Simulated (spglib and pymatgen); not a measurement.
This cell was written in a non-standard basis with a shifted origin.

```yaml
crystal:
  lattice:
    - [3.60183, 5.13952, -3.73944]
    - [-3.60183, 5.13952, 3.73944]
    - [0.00000, -10.27904, 7.47887]
  atoms:
    - { symbol: Al, position: [0.03511, 0.78595, 0.62339] }
    - { symbol: Al, position: [0.53511, 0.28595, 0.62339] }
    - { symbol: F, position: [0.34086, 0.46138, 0.50249] }
    - { symbol: F, position: [0.72936, 0.11052, 0.74429] }
    - { symbol: F, position: [0.08022, 0.46138, 0.87217] }
    - { symbol: F, position: [0.33923, 0.09007, 0.84466] }
    - { symbol: F, position: [0.71298, 0.83350, 0.37461] }
    - { symbol: F, position: [0.45234, 0.83350, 0.74429] }
    - { symbol: F, position: [0.91126, 0.66210, 0.24954] }
    - { symbol: F, position: [0.39669, 0.14753, 0.40212] }
    - { symbol: F, position: [0.67353, 0.42437, 0.84466] }
    - { symbol: F, position: [0.73099, 0.48183, 0.40212] }
    - { symbol: F, position: [0.99000, 0.11052, 0.37461] }
    - { symbol: F, position: [0.61788, 0.73840, 0.50249] }
    - { symbol: F, position: [0.35724, 0.73840, 0.87217] }
    - { symbol: F, position: [0.15896, 0.90980, 0.99724] }
    - { symbol: Na, position: [0.03511, 0.28595, 0.62339] }
    - { symbol: Na, position: [0.03511, 0.78595, 0.12339] }
    - { symbol: Na, position: [0.03511, 0.28595, 0.12339] }
    - { symbol: Na, position: [0.53511, 0.28595, 0.12339] }
    - { symbol: Zn, position: [0.53511, 0.78595, 0.12339] }
    - { symbol: Zn, position: [0.53511, 0.78595, 0.62339] }
```

Task: What is the symmetry of this crystal? Give space group, standard cell and sites.

Result: Orthorhombic, point group mmm, Pearson symbol oI44; the primitive cell holds 22 atoms. Sites, in one of the equivalent choices of origin:

Space group Imma (No. 74); a = 7.204 Å, b = 10.279 Å, c = 7.479 Å, α = β = γ = 90.00°

| atom | site | symmetry | x | y | z |
|---|---|---|---|---|---|
| Na | 4a | 2/m.. | 0.0000 | 0.0000 | 0.0000 |
| Na | 4c | .2/m. | 0.2500 | 0.2500 | 0.2500 |
| Al | 4b | 2/m.. | 0.0000 | 0.0000 | 0.5000 |
| Zn | 4d | .2/m. | 0.2500 | 0.2500 | 0.7500 |
| F | 16j | 1 | 0.1848 | 0.1115 | 0.5639 |
| F | 8h | m.. | 0.0000 | 0.0829 | 0.2787 |
| F | 4e | mm2 | 0.0000 | 0.7500 | 0.1261 |

Structure: Materials Project mp-559982, relaxed with DFT. Analysis: spglib and pymatgen, 0.01 Å.
